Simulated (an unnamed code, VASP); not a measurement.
# SiC (Moissanite 3C) in two plane-wave programs, part 2 of 2

One calculation is typed for both programs; each brings its own data sets and cutoff. How far apart do they land?

VASP 6.6.1 and the unnamed code.

So far. Step 3 (unnamed code: single point, LDA): The run ends at a pressure of -4.42 GPa.

## Step 5: VASP: band structure, LDA (continued)

Level of this step: LDA; plane waves and PAW (Si, C) (VASP).

Numbers of over 12 decimals in the logs are rounded to 6 here.

OUTCAR, selected parts (step 5):

```text
  Total       -0.4262590     -0.4064311     -0.4987862     -0.4843097     -0.2156580     -0.0061421
  in kB      -33.0052105    -31.4699353    -38.6209822    -37.5000726    -16.6983864     -0.4755788
  external PRESSURE =     -34.3653760 kB  Pullay stress =       0.0000000 kB

 POSITION                                       TOTAL-FORCE (eV/Angst)
 -----------------------------------------------------------------------------------
      4.29857      2.22300      2.17579         0.542409      0.064106      1.185820
      1.06096      1.14388      1.15063        -0.542409     -0.064106     -1.185820
 -----------------------------------------------------------------------------------
    total drift:                                0.000299      0.000033      0.000589

  FREE ENERGIE OF THE ION-ELECTRON SYSTEM (eV)
  ---------------------------------------------------
  free  energy   TOTEN  =       -16.5900931940 eV

  energy  without entropy=      -16.5900930277  energy(sigma->0) =      -16.59009311

[... 1 part as in an earlier step ...]

[... 2 further parts left out ...]
[key lines of the parts left out:]
E-fermi :   8.9113
```

The run ends at a pressure of -3.44 GPa, with forces up to 1.3 eV/Å.

## Step 6: unnamed code: band structure, LDA

The same cell, functional (in two slightly different forms), mesh and smearing now go to the unnamed code, which takes its cutoff from its data sets.

The cell is taken from a series of VASP runs on this material, whose earlier steps may have relaxed, scaled or displaced it; both programs get it as it stands.

input.yaml reads:

```yaml
crystal:
  lattice:
    - [0.0, 2.179, 2.179]
    - [2.179, 0.0, 2.179]
    - [2.179, 2.179, 0.0]
  atoms:
    - { symbol: Si, position: [0.022997, -0.024471, -0.002805] }
    - { symbol: C, position: [0.283053, 0.245, 0.241904] }
hamiltonian:
  xc: lda
  pseudopotentials: { kind: paw }
kpoints:
  mp_grid: { grid: [9, 9, 9] }
  band_path:
    path:
      - [0.0, 0.0, 0.0]
      - [0.16667, 0.0, 0.16667]
      - [0.33333, 0.0, 0.33333]
      - [0.5, 0.0, 0.5]
      - [0.5, 0.08333, 0.58333]
      - [0.5, 0.18333, 0.68333]
      - [0.5, 0.25, 0.75]
      - [0.45, 0.3, 0.75]
      - [0.40833, 0.34167, 0.75]
      - [0.35, 0.35, 0.7]
      - [0.225, 0.225, 0.45]
      - [0.075, 0.075, 0.15]
      - [0.03333, 0.03333, 0.03333]
      - [0.23333, 0.23333, 0.23333]
      - [0.4, 0.4, 0.4]
      - [0.51667, 0.46667, 0.51667]
      - [0.55833, 0.38333, 0.55833]
      - [0.60833, 0.28333, 0.60833]
      - [0.60833, 0.25, 0.64167]
      - [0.55833, 0.25, 0.69167]
      - [0.51667, 0.25, 0.73333]
      - [0.5, 0.3, 0.7]
      - [0.5, 0.38333, 0.61667]
      - [0.5, 0.48333, 0.51667]
      - [0.475, 0.475, 0.55]
      - [0.425, 0.425, 0.65]
      - [0.38333, 0.38333, 0.73333]
      - [0.59167, 0.18333, 0.59167]
      - [0.55, 0.1, 0.55]
      - [0.5, 0.0, 0.5]
    npoints: 1
scf:
  occupations: { method: fermi_dirac, width: 0.05 }
  n_extra_bands: 7
output:
  forces: true
  stress: true
  eigenvalues: true
```

Run with:

```
dft run input.yaml --threads 2 --pin off --max-ram 4608MiB --backend cpu --events-out ev --progress --plain --runs-dir out
```

What it wrote:

```text
[...]
Crystal: 2 atoms, lattice volume = 20.692 Å³
Basis set: ecut = 420 eV, 411 PW (Γ)
Bands: 11, of which v1, the nominal top of the filled ones, is band 4 counted from 1 (3 counted from 0)
Symmetry: 1 space group operations
[...]
k-points: 365 of 729 (time reversal used)
[...]
--- Band table (eV; the first three rows and the last of 365) ---
  k-point 0: bands = [-6.0783, 8.9094, 9.2111, 9.5878, 15.4847, 16.3192, 16.4476, 16.5934, ... 3 higher]
  k-point 1: bands = [-5.8368, 8.0666, 8.7688, 9.3420, 15.6933, 16.5249, 16.8465, 16.9512, ... 3 higher]
  k-point 2: bands = [-5.1258, 5.6505, 8.4218, 8.9780, 15.2630, 16.8105, 17.3148, 18.1788, ... 3 higher]
  k-point 364: bands = [-2.2859, 0.8431, 7.3234, 7.8468, 14.7140, 16.1253, 17.2935, 19.8919, ... 3 higher]
[key lines of the parts left out:]
SCF converged after 6 iterations
Free energy (F): -852.146986 eV
Fermi energy:    10.099905 eV
P = ⅓ Tr σ = -3.8320 GPa (-38.320 kbar)
```

Elapsed: 10 s, on 2 threads of Arm Neoverse N1, shared host; peak memory 0.38 GiB.

## Step 7: Side by side

Compared:

```csv
quantity,unnamed code,VASP,difference
pressure (GPa),-3.83,-3.44,-0.40
pressure without the unnamed code's Pulay correction (GPa),-4.23,-3.44,-0.79
gap over the path points (eV),0.958,0.946,+0.013
```

Forces (eV/Å; atoms numbered as in POSCAR):

```csv
atom,"unnamed code x, y, z","VASP x, y, z"
Si1,"0.542, 0.063, 1.185","0.542, 0.064, 1.186"
C2,"-0.542, -0.063, -1.185","-0.542, -0.064, -1.186"
```

Levels at points of the path, from each program's valence-band top (eV; 3 filled, then empty):

```csv
k (reciprocal lattice),unnamed code,VASP
0.000 0.000 0.000,-0.68 -0.38 0.00 5.90 6.73 6.86,-0.68 -0.38 0.00 5.92 6.72 6.85
0.167 0.000 0.167,-2.23 -1.49 -1.31 5.09 6.89 8.55,-2.23 -1.49 -1.31 5.08 6.91 8.55
0.333 0.000 0.333,-5.39 -2.98 -2.89 2.22 4.71 11.59,-5.38 -2.98 -2.90 2.21 4.71 11.59
0.500 0.000 0.500,-8.18 -3.56 -3.49 0.96 3.82 13.48,-8.17 -3.56 -3.49 0.95 3.81 13.48
0.500 0.083 0.583,-8.03 -4.03 -3.95 1.81 4.63 12.47,-8.03 -4.03 -3.95 1.80 4.62 12.48
0.500 0.183 0.683,-7.58 -5.05 -4.81 3.93 7.06 9.97,-7.57 -5.05 -4.82 3.92 7.06 9.97
0.500 0.250 0.750,-7.38 -5.41 -5.00 4.77 8.88 9.02,-7.37 -5.41 -5.01 4.76 8.89 9.02
0.450 0.300 0.750,-7.41 -5.54 -4.40 4.04 7.87 9.70,-7.40 -5.54 -4.41 4.03 7.87 9.70
0.408 0.342 0.750,-7.52 -5.74 -3.46 2.97 7.52 10.73,-7.51 -5.75 -3.46 2.96 7.52 10.73
0.350 0.350 0.700,-7.36 -5.98 -2.90 2.99 8.43 10.84,-7.35 -5.99 -2.90 2.99 8.44 10.84
```

The forces differ by 0.6 meV/Å r.m.s., which is 0.1 % of the r.m.s. force of 0.75 eV/Å (both taken over all components). Among the levels compared at these points, filled levels agree within 8 meV and empty ones within 24 meV. The unnamed code's pressure holds a Pulay correction of 0.39 GPa; VASP's holds none.

## Step 8: Summary of results

| Property | Result |
| --- | --- |
| difference in gap on the k mesh (single point, LDA) | 0.013 eV |
| difference in gap over the path points (band structure, LDA) | 0.013 eV |

What this shows: The difference in gap on the k mesh is 0.013 eV (single point, LDA), within the 0.08 eV picked in this series as the mark of a large difference. Such differences can come from data sets, numerical settings and the points named under the comparisons, not from the functional's error against experiment.

[Lines on the potential files, build, host, timing and source positions are cut from VASP's logs without a mark.]

[Logs are printed without paths, hosts, clocks, repeated set-up lines and the standing remarks that a program may print on its own settings, such as how far it seeks lower states.]

[Hosts, paths, dates, database ids (printed as entryN), source tags and the programs' standing remarks are cut or masked in the printed files.]
